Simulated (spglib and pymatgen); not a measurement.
Space group I4/mmm (No. 139); a = b = 3.901 Å, c = 9.899 Å, α = β = γ = 90.00°

```csv
atom,site,symmetry,x,y,z
Gd,2a,4/mmm,0.0000,0.0000,0.0000
Fe,4d,-4m2,0.0000,0.5000,0.2500
Si,4e,4mm,0.0000,0.0000,0.3697
```

In the conventional cell, repeated periodically, the Fe atom at (0.0000, 0.5000, 0.2500) of the first cell is replaced by Sc; no atom relaxes.

Task: Give the symmetry of the changed crystal and its independent sites.

Result: Tetragonal, point group -42m (order 8, from 16), Pearson symbol tP10. (No energy is implied.) Sites in one of the equivalent settings:

Space group P-4m2 (No. 115); a = b = 3.9009 Å, c = 9.8991 Å, α = β = γ = 90.00°

| atom | site | symmetry | x | y | z |
|---|---|---|---|---|---|
| Gd | 2g | 2mm. | 0.0000 | 0.5000 | 0.2500 |
| Fe | 1a | -4m2 | 0.0000 | 0.0000 | 0.0000 |
| Sc | 1b | -4m2 | 0.5000 | 0.5000 | 0.0000 |
| Si | 2g | 2mm. | 0.5000 | 0.0000 | 0.1197 |
| Fe | 1c | -4m2 | 0.5000 | 0.5000 | 0.5000 |
| Fe | 1d | -4m2 | 0.0000 | 0.0000 | 0.5000 |
| Si | 2g | 2mm. | 0.5000 | 0.0000 | 0.3803 |

Coordinates from mp-542986 of the Materials Project (computed, not measured). By spglib and pymatgen, symprec 0.01 Å.
